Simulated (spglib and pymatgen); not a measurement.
Ti₆Al₁₆Ru₇: one structure

The cell below is in an arbitrary setting: basis, origin, orientation and order of atoms are not standard.

```
Ti6Al16Ru7
1.0
    6.09042     6.09042     0.00000
    6.09042    -6.09042     0.00000
   -6.09042   -12.18085    -6.09042
Al Ru Ti
16 7 6
Direct
  0.80430   0.27567   0.44798
  0.80430   0.79479   0.44798
  0.19231   0.88766   0.37332
  0.52562   0.55435   0.92886
  0.76606   0.79479   0.92886
  0.82251   0.25746   0.00352
  0.52562   0.03523   0.92886
  0.13761   0.57256   0.00352
  0.13761   0.94236   0.00352
  0.56386   0.03523   0.44798
  0.19231   0.25746   0.37332
  0.50741   0.57256   0.37332
  0.04474   0.03523   0.44798
  0.28518   0.79479   0.92886
  0.45271   0.25746   0.00352
  0.87721   0.57256   0.37332
  0.66496   0.41501   0.18842
  0.16496   0.91501   0.68842
  0.66496   0.91501   0.68842
  0.16496   0.91501   0.18842
  0.16496   0.41501   0.68842
  0.66496   0.91501   0.18842
  0.16496   0.41501   0.18842
  0.87258   0.62263   0.68842
  0.28782   0.20739   0.10366
  0.04210   0.62263   0.27318
  0.45734   0.62263   0.68842
  0.87258   0.20739   0.68842
  0.45734   0.20739   0.68842
```

### Question
What is the symmetry of this crystal? Give space group, standard cell and sites.

### Answer
Cubic, point group m-3m, Pearson symbol cF116; the primitive cell holds 29 atoms. Sites, in one of the equivalent choices of origin:

Space group Fm-3m (No. 225); a = b = c = 12.1808 Å, α = β = γ = 90.00°

```
atom  site  symmetry       x       y       z
----  ----  --------  ------  ------  ------
Ti     24e      4m.m  0.0000  0.0000  0.2924
Al     32f       .3m  0.1202  0.1202  0.1202
Al     32f       .3m  0.3424  0.3424  0.3424
Ru      4a      m-3m  0.0000  0.0000  0.0000
Ru     24d      m.mm  0.0000  0.2500  0.2500
```

Structure: Materials Project mp-1193118, relaxed with DFT. By spglib and pymatgen, symprec 0.01 Å.
